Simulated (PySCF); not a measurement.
Gas-phase reaction: 2 CuCl + H₂ = 2 Cu + 2 HCl

Energies from PySCF, thermal terms from the rigid-rotor harmonic-oscillator model, ideal gas at 1 bar. Table values come from the NASA 1993 polynomials. † marks an energy on the PBE0/def2-TZVP geometry and frequencies. Open shells (unrestricted): Cu (multiplicity 2); the rest are closed-shell singlets. B3LYP is the form with VWN-RPA correlation. Cu: all electrons, no relativistic terms. For this reaction the table lies outside the span of B3LYP, CCSD(T), M06-2X, MP2, PBE0, r2SCAN, ωB97M-V, ωB97X-V in their largest bases here; which side is off was not settled. The table's entry may be an old estimate for CuCl (not checked at source).

PBE/def2-TZVP† gives ΔH°(298 K) = 271.8 kJ.

### Question
What does B3LYP/def2-TZVP† give, and where does the table lie?

### Answer
B3LYP/def2-TZVP†: 256.1 kJ. Table: 308.4 kJ.
